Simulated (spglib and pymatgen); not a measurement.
# Gd$_{2}$HfS$_{5}$: a form to analyse

Space group Pnma (No. 62); a = 11.520 Å, b = 7.812 Å, c = 7.283 Å, α = 90.00°, β = 90.00°, γ = 90.00°

```json
[
 {"atom": "Gd", "site": "8d", "symmetry": "1", "x": "0.1775", "y": "0.0019", "z": "0.9718"},
 {"atom": "Hf", "site": "4c", "symmetry": ".m.", "x": "0.0063", "y": "0.7500", "z": "0.4263"},
 {"atom": "S", "site": "8d", "symmetry": "1", "x": "0.0896", "y": "0.0354", "z": "0.3370"},
 {"atom": "S", "site": "4c", "symmetry": ".m.", "x": "0.3175", "y": "0.2500", "z": "0.1619"},
 {"atom": "S", "site": "4c", "symmetry": ".m.", "x": "0.0041", "y": "0.7500", "z": "0.0549"},
 {"atom": "S", "site": "4c", "symmetry": ".m.", "x": "0.2065", "y": "0.2500", "z": "0.6834"}
]
```

Problem. Which lines does a powder of this crystal give with Cu Kα radiation (λ = 1.54184 Å)?

Solution. Simulated powder pattern, Cu Kα, λ = 1.54184 Å (kinematic, ideal powder, no thermal factors, no anomalous dispersion; the 30 strongest lines at most, above 1 %, up to 2θ = 90°):

| 2θ (°) | d (Å) | I/Imax (%) | hkl |
|---|---|---|---|
| 16.64 | 5.327 | 12 | (011) |
| 22.74 | 3.911 | 11 | (211) |
| 24.44 | 3.641 | 48 | (002) |
| 26.24 | 3.397 | 100 | (301) |
| 27.03 | 3.298 | 72 | (121) |
| 27.59 | 3.233 | 60 | (220) |
| 28.12 | 3.173 | 12 | (112) |
| 33.46 | 2.678 | 9.6 | (401) |
| 33.65 | 2.664 | 9.6 | (022) |
| 34.56 | 2.595 | 19 | (122) |
| 35.01 | 2.563 | 23 | (321) |
| 35.88 | 2.503 | 11 | (312) |
| 37.19 | 2.418 | 65 | (222) |
| 38.85 | 2.318 | 35 | (420)+(013) |
| 42.01 | 2.151 | 17 | (213) |
| 44.13 | 2.052 | 19 | (303) |
| 46.44 | 1.956 | 9.2 | (422) |
| 46.50 | 1.953 | 27 | (040) |
| 47.34 | 1.920 | 14 | (600) |
| 47.48 | 1.915 | 46 | (521) |
| 50.22 | 1.817 | 9.0 | (323) |
| 50.54 | 1.806 | 8.7 | (413) |
| 53.22 | 1.721 | 13 | (042) |
| 53.99 | 1.698 | 15 | (602) |
| 54.04 | 1.697 | 8.7 | (233) |
| 54.17 | 1.693 | 29 | (341) |
| 66.04 | 1.415 | 11 | (343) |
| 68.53 | 1.369 | 10 | (640) |
| 73.96 | 1.282 | 11 | (642) |
| 74.97 | 1.267 | 11 | (822) |

The structure is the DFT-relaxed one (GGA, GGA+U or r2SCAN) of Materials Project entry mp-1195809. Worked out with spglib and pymatgen to 0.01 Å.
